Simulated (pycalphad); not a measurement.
## Effect of Al content in Cu-Al

Computed with pycalphad from the COST 507 light-alloy database (1999), at 1 atm. These are 1990s assessments: newer ones move some temperatures and phases. Phase fractions are per mole of atoms. Diffusion is slow at the low end, where real alloys seldom reach equilibrium.

```tsv
alloy	liquidus (°C)	first solid	solidus (°C)	phases at 377 °C
Cu-8.53Al (at.%)	1078	fcc	1076	fcc 1.00
Cu-17.05Al (at.%)	1043	fcc	1036	fcc 1.00
Cu-34.1Al (at.%)	1014	GAMMA_H	959	GAMMA_D83 1.00
Cu-51.15Al (at.%)	[?]	[?]	[?]	[?]
```

Problem. What belongs in the gaps?

Solution. 
- Cu-51.15Al (at.%), liquidus (°C): 821
- Cu-51.15Al (at.%), first solid: ALCU_EPSILON
- Cu-51.15Al (at.%), solidus (°C): 596
- Cu-51.15Al (at.%), phases at 377 °C: ALCU_ETA 0.93, ALCU_THETA 0.07

Database names, with the compositions (at.%) that they take in these runs: GAMMA_D83: Cu 65-69 Al 31-35; GAMMA_H: Cu 66 Al 33; ALCU_EPSILON: Cu 54-57 Al 43-46; ALCU_ETA: Cu 50 Al 49; ALCU_THETA: Al 67 Cu 33.
